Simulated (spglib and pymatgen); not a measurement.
Space group Fd-3m, origin choice 1 (No. 227); a = 7.657 Å, b = 7.657 Å, c = 7.657 Å, α = 90.00°, β = 90.00°, γ = 90.00°

| atom | site | symmetry | x | y | z |
|---|---|---|---|---|---|
| La | 8b | -43m | 0.5000 | 0.5000 | 0.5000 |
| Rh | 16c | .-3m | 0.1250 | 0.1250 | 0.1250 |

Question: List the spots of the zero-order Laue zone for the beam along [011].

Answer: one of each Friedel pair, out to 0.74 1/Å (kinematic intensities, thin crystal, no double diffraction; above 0.5 % of the strongest):

| hkl | g (1/Å) | d (Å) | I (%) |
|---|---|---|---|
| 0 2 -2 | 0.369 | 2.707 | 59 |
| 3 1 -1 | 0.433 | 2.309 | 97 |
| 3 -1 1 | 0.433 | 2.309 | 97 |
| 2 2 -2 | 0.452 | 2.210 | 98 |
| 2 -2 2 | 0.452 | 2.210 | 98 |
| 400 | 0.522 | 1.914 | 11 |
| 4 2 -2 | 0.640 | 1.563 | 20 |
| 4 -2 2 | 0.640 | 1.563 | 20 |
| 5 1 -1 | 0.679 | 1.474 | 41 |
| 5 -1 1 | 0.679 | 1.474 | 41 |
| 3 3 -3 | 0.679 | 1.474 | 41 |
| 3 -3 3 | 0.679 | 1.474 | 41 |
| 0 4 -4 | 0.739 | 1.354 | 100 |

Structure: Materials Project mp-1702, relaxed with DFT. (spglib and pymatgen; tolerance 0.01 Å.)
